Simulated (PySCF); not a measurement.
Gas-phase reaction: 6 BH2Cl + 3 N2 ⇌ B3N3Cl3H3 + borazine + 3 HCl

Computed with PySCF and rigid-rotor harmonic-oscillator thermochemistry at 1 bar. † marks an energy on the PBE0/def2-TZVP geometry and frequencies; other levels use their own. MP2 freezes the core. 6-31G* has spherical d functions here. All species are closed-shell singlets. B3LYP is the form with VWN-RPA correlation. BH2Cl: computed as isolated molecules; such fragments, hydroxides, amides, oligomers or adducts are transient or little studied in the gas. MP2 isn't extrapolated to the basis-set limit.

```tsv
level	ΔH°(298 K), kJ
B3LYP/6-31G*	-1198
MP2/def2-TZVPP†	-1293
PBE/def2-TZVP†	?
PBE0/def2-SVP†	-1482
LDA/def2-TZVP†	?
```

Question: Complete the blanks.

Answer: 
- PBE/def2-TZVP†, ΔH°(298 K), kJ: -1320
- LDA/def2-TZVP†, ΔH°(298 K), kJ: -1725
